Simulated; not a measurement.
This concerns the energy of one form of CaTiO3 over another. The value is E(A) − E(B), in meV per atom.

A: CaTiO3 (R3c), 10 atoms in the cell; this is a structure built by hand that this text hasn't matched to a measured one; spin state with PBE: run without spin, k-point mesh 8×8×8 on the run's own vectors.
```yaml
crystal:
  lattice:
    - [-2.72895, 4.72667, 0.00000]
    - [-5.45789, 0.00000, 0.00000]
    - [-2.72895, 1.57556, 4.53327]
  atoms:
    - { symbol: Ca, position: [0.27877, 0.27877, 0.16369] }
    - { symbol: Ca, position: [0.77877, 0.77877, 0.66369] }
    - { symbol: Ti, position: [0.01780, 0.01780, 0.94660] }
    - { symbol: Ti, position: [0.51780, 0.51780, 0.44660] }
    - { symbol: O, position: [0.74846, 0.32502, 0.74628] }
    - { symbol: O, position: [0.32502, 0.18023, 0.74628] }
    - { symbol: O, position: [0.18023, 0.74846, 0.74628] }
    - { symbol: O, position: [0.82502, 0.24846, 0.24628] }
    - { symbol: O, position: [0.24846, 0.68023, 0.24628] }
    - { symbol: O, position: [0.68023, 0.82502, 0.24628] }
```

B: CaTiO3 (Pnma), 20 atoms in the cell; spin state with PBE: run without spin, k-point mesh 6×6×5 on the run's own vectors.
```xyz
20
Lattice="0.0000 0.0000 5.3956 5.4977 0.0000 0.0000 0.0000 7.6806 0.0000" Properties=species:S:1:pos:R:3 pbc="T T T"
Ca     2.9859     5.7605     2.7460
Ca     2.5118     1.9202     2.6496
Ca     5.2607     1.9202     0.0482
Ca     0.2370     5.7605     5.3474
Ti     2.7489     3.8403     0.0000
Ti     0.0000     3.8403     2.6978
Ti     0.0000     0.0000     2.6978
Ti     2.7489     0.0000     0.0000
O      2.6380     5.7605     0.4209
O      2.8597     1.9202     4.9747
O      0.1108     1.9202     3.1187
O      5.3869     5.7605     2.2769
O      4.3452     7.3661     4.2685
O      1.1525     0.3145     1.1271
O      3.9013     0.3145     1.5707
O      1.5964     7.3661     3.8250
O      1.5964     4.1548     3.8250
O      3.9013     3.5258     1.5707
O      1.1525     3.5258     1.1271
O      4.3452     4.1548     4.2685
```

Computed with an electronic-structure code (plane waves, PAW), the program's default PAW set, cutoff 420 eV. The structures are at rest with PBE; other levels are single points on them. HSE06 runs on coarser k-point meshes, mended by the PBE difference between the two meshes. Neutral cells; Fermi-Dirac smearing of at most 0.05 eV in the solids, energies taken to zero width. The lattices are those relaxed with PBE, so at other levels the solids can be strained. Larger cells are relaxed from a start prepared with the learned potential CHGNet, on a coarser mesh till forces fall under 0.03 eV/Å, which some starts already meet. A dispersion term (D3(BJ), or D4 for r2SCAN) was computed beside these levels and is taken off wherever the name lacks it. Nuclei at rest; no vibrational terms. Cells are local rest points, mostly with their start's symmetry.

Q: Estimate the value that HSE06 returns for this input.

A: 8 meV/atom for A less B, so CaTiO3 (Pnma) (B) lies lower.

The program is a first-principles code.
